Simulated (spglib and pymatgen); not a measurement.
Pr5(In2Pt)2: a form to analyse

```
CELL_PARAMETERS angstrom
      8.31773     0.00000     0.00000
      0.00000    18.72982     0.00000
      0.00000     0.00000     3.82169
ATOMIC_POSITIONS crystal
  Pr 0.11759 0.41571 0.00000
  Pr 0.88241 0.58429 0.00000
  Pr 0.61759 0.08429 0.00000
  Pr 0.38241 0.91571 0.00000
  Pr 0.24117 0.22232 0.00000
  Pr 0.75883 0.77768 0.00000
  Pr 0.74117 0.27768 0.00000
  Pr 0.25883 0.72232 0.00000
  Pr 0.00000 0.00000 0.00000
  Pr 0.50000 0.50000 0.00000
  In 0.43206 0.35041 0.50000
  In 0.56794 0.64959 0.50000
  In 0.93206 0.14959 0.50000
  In 0.06794 0.85041 0.50000
  In 0.28907 0.07108 0.50000
  In 0.71093 0.92892 0.50000
  In 0.78907 0.42892 0.50000
  In 0.21093 0.57108 0.50000
  Pt 0.01771 0.30377 0.50000
  Pt 0.98229 0.69623 0.50000
  Pt 0.51771 0.19623 0.50000
  Pt 0.48229 0.80377 0.50000
```

**Question.** Write the same structure as an XYZ file.

**Answer.** 
```xyz
22
Lattice="8.3177 0.0000 0.0000 0.0000 18.7298 0.0000 0.0000 0.0000 3.8217" Properties=species:S:1:pos:R:3 pbc="T T T"
Pr     0.9781     7.7862     0.0000
Pr     7.3396    10.9436     0.0000
Pr     5.1369     1.5787     0.0000
Pr     3.1808    17.1511     0.0000
Pr     2.0060     4.1640     0.0000
Pr     6.3117    14.5658     0.0000
Pr     6.1649     5.2009     0.0000
Pr     2.1529    13.5289     0.0000
Pr     0.0000     0.0000     0.0000
Pr     4.1589     9.3649     0.0000
In     3.5938     6.5631     1.9108
In     4.7240    12.1667     1.9108
In     7.7526     2.8018     1.9108
In     0.5651    15.9280     1.9108
In     2.4044     1.3313     1.9108
In     5.9133    17.3985     1.9108
In     6.5633     8.0336     1.9108
In     1.7545    10.6962     1.9108
Pt     0.1473     5.6896     1.9108
Pt     8.1704    13.0403     1.9108
Pt     4.3062     3.6754     1.9108
Pt     4.0116    15.0545     1.9108
```

Structure: Materials Project mp-1209726, relaxed with DFT. (spglib and pymatgen; tolerance 0.01 Å.)
